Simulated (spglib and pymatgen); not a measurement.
```cif
data_CoIn5Tm
_chemical_formula_sum 'Tm1 In5 Co1'
_space_group_name_H-M_alt 'P4/mmm'
_space_group_IT_number 123
_space_group_name_Hall '-P 4 2'
_cell_length_a 4.52964
_cell_length_b 4.52964
_cell_length_c 7.40105
_cell_angle_alpha 90.000
_cell_angle_beta 90.000
_cell_angle_gamma 90.000
loop_
_atom_site_label
_atom_site_type_symbol
_atom_site_symmetry_multiplicity
_atom_site_Wyckoff_symbol
_atom_site_fract_x
_atom_site_fract_y
_atom_site_fract_z
_atom_site_occupancy
Tm1 Tm 1 a 0.00000 0.00000 0.00000 1
In1 In 1 c 0.50000 0.50000 0.00000 1
In2 In 4 i 0.00000 0.50000 0.30548 1
Co1 Co 1 b 0.00000 0.00000 0.50000 1
```

Question: Do the factor-group analysis of the Γ-point phonons.

Answer: Point group 4/mmm, 7 atoms in the primitive cell, 21 modes. Γ = A1g + B1g + 2Eg + 4A2u + B2u + 5Eu. Acoustic: A2u + Eu. IR active: 3A2u + 4Eu. Raman active: A1g + B1g + 2Eg. Silent: B2u. (Labels as in phonopy's character tables, standard setting.)

Question: Which tensor components does the point group allow?

Answer: 
| Quantity | Result |
|---|---|
| Point group | 4/mmm |
| Centre of inversion | yes |
| Chiral (Sohncke) group | no |
| Spontaneous polarisation | forbidden |
| Dielectric tensor | 2 independent; non-zero ε11, ε22, ε33 |
| Piezoelectric tensor | all zero |
| Elastic tensor | 6 independent; non-zero C11, C12, C13, C22, C23, C33, C44, C55, C66 |

(Cartesian frame: a along x, b in the xy plane; Voigt indices.)

Coordinates from mp-19911 of the Materials Project (computed, not measured). Worked out with spglib and pymatgen to 0.01 Å.
